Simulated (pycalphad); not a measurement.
Phase fractions of W-25.8Al (at.%)

Source of the numbers: pycalphad with the COST 507 light-alloy database (1999); pressure 1 atm. No gas phase is included, though pure Al would boil below 3050 K. These are 1990s assessments: newer ones move some temperatures and phases. Amounts are mole fractions of atoms. Kinetics are ignored, which matters at the lower temperatures.

```json
[
 {"T (K)": "3050", "BCC_A2": "0.585", "LIQUID": "0.415", "AL2W": "-", "AL4W": "-"},
 {"T (K)": "2950", "BCC_A2": "0.610", "LIQUID": "0.390", "AL2W": "-", "AL4W": "-"},
 {"T (K)": "2850", "BCC_A2": "…", "LIQUID": "…", "AL2W": "-", "AL4W": "-"},
 {"T (K)": "2750", "BCC_A2": "0.648", "LIQUID": "0.352", "AL2W": "-", "AL4W": "-"},
 {"T (K)": "2650", "BCC_A2": "0.663", "LIQUID": "0.337", "AL2W": "-", "AL4W": "-"},
 {"T (K)": "2550", "BCC_A2": "0.676", "LIQUID": "0.324", "AL2W": "-", "AL4W": "-"},
 {"T (K)": "2450", "BCC_A2": "0.689", "LIQUID": "0.311", "AL2W": "-", "AL4W": "-"},
 {"T (K)": "2350", "BCC_A2": "0.701", "LIQUID": "0.299", "AL2W": "-", "AL4W": "-"},
 {"T (K)": "2250", "BCC_A2": "0.712", "LIQUID": "0.288", "AL2W": "-", "AL4W": "-"},
 {"T (K)": "2150", "BCC_A2": "0.725", "LIQUID": "0.275", "AL2W": "-", "AL4W": "-"},
 {"T (K)": "2050", "BCC_A2": "0.738", "LIQUID": "0.262", "AL2W": "-", "AL4W": "-"},
 {"T (K)": "1950", "BCC_A2": "0.754", "LIQUID": "0.246", "AL2W": "-", "AL4W": "-"},
 {"T (K)": "1850", "BCC_A2": "0.729", "LIQUID": "-", "AL2W": "0.271", "AL4W": "-"},
 {"T (K)": "1750", "BCC_A2": "0.748", "LIQUID": "-", "AL2W": "0.252", "AL4W": "-"},
 {"T (K)": "1650", "BCC_A2": "0.776", "LIQUID": "-", "AL2W": "0.224", "AL4W": "-"},
 {"T (K)": "1550", "BCC_A2": "0.842", "LIQUID": "-", "AL2W": "-", "AL4W": "0.158"},
 {"T (K)": "1450", "BCC_A2": "0.819", "LIQUID": "-", "AL2W": "-", "AL4W": "0.181"},
 {"T (K)": "1350", "BCC_A2": "0.800", "LIQUID": "-", "AL2W": "-", "AL4W": "0.200"},
 {"T (K)": "1250", "BCC_A2": "…", "LIQUID": "-", "AL2W": "-", "AL4W": "…"},
 {"T (K)": "1150", "BCC_A2": "0.770", "LIQUID": "-", "AL2W": "-", "AL4W": "0.230"},
 {"T (K)": "1050", "BCC_A2": "0.757", "LIQUID": "-", "AL2W": "-", "AL4W": "0.243"},
 {"T (K)": "950", "BCC_A2": "0.744", "LIQUID": "-", "AL2W": "-", "AL4W": "0.256"},
 {"T (K)": "850", "BCC_A2": "0.733", "LIQUID": "-", "AL2W": "-", "AL4W": "0.267"},
 {"T (K)": "750", "BCC_A2": "0.722", "LIQUID": "-", "AL2W": "-", "AL4W": "0.278"},
 {"T (K)": "650", "BCC_A2": "0.712", "LIQUID": "-", "AL2W": "-", "AL4W": "0.288"},
 {"T (K)": "550", "BCC_A2": "0.702", "LIQUID": "-", "AL2W": "-", "AL4W": "0.298"}
]
```

Question: Complete the blanks.

Answer: 
- 2850, BCC_A2: 0.630
- 2850, LIQUID: 0.370
- 1250, BCC_A2: 0.784
- 1250, AL4W: 0.216

Database names, with the compositions (at.%) that they take in these runs: AL2W: Al 67 W 33; AL4W: Al 80 W 20. BCC_A2 is bcc.
